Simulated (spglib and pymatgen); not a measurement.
Simulated powder pattern, Cu Kα, λ = 1.54184 Å (kinematic, ideal powder, no thermal factors, no anomalous dispersion; the 14 strongest lines at most, above 1 %, up to 2θ = 90°):

| 2θ (°) | I/Imax (%) |
|---|---|
| 27.13 | 8.8 |
| 29.66 | 8.9 |
| 39.83 | 100 |
| 39.85 | 91 |
| 41.40 | 16 |
| 43.26 | 9.1 |
| 45.18 | 39 |
| 46.91 | 51 |
| 67.17 | 34 |
| 79.76 | 13 |
| 79.77 | 12 |
| 82.27 | 14 |
| 82.31 | 10 |
| 85.89 | 7.9 |

Question: To which candidate does the pattern belong?
A. Si2Rh3, P-3m1 (No. 164), a = b = 3.9695 Å, c = 5.0621 Å, α = β = 90.00°, γ = 120.00°
B. GeRh, Pnma (No. 62), a = 5.6727 Å, b = 3.2939 Å, c = 6.4575 Å, α = β = γ = 90.00°
C. TaRh3, Pm-3m (No. 221), a = b = c = 3.8698 Å, α = β = γ = 90.00°
D. TaRh2, Pnma (No. 62), a = 5.4765 Å, b = 4.0140 Å, c = 8.2201 Å, α = β = γ = 90.00°

Answer: D, TaRh2, Pnma (No. 62), a = 5.4765 Å, b = 4.0140 Å, c = 8.2201 Å, α = β = γ = 90.00°

Other candidates: TaRh3, DFT-relaxed, Materials Project mp-1020; Si2Rh3, DFT-relaxed, Materials Project mp-1207013; GeRh, DFT-relaxed, Materials Project mp-22239.

Structure: Materials Project mp-1103212, relaxed with DFT. By spglib and pymatgen, symprec 0.01 Å.
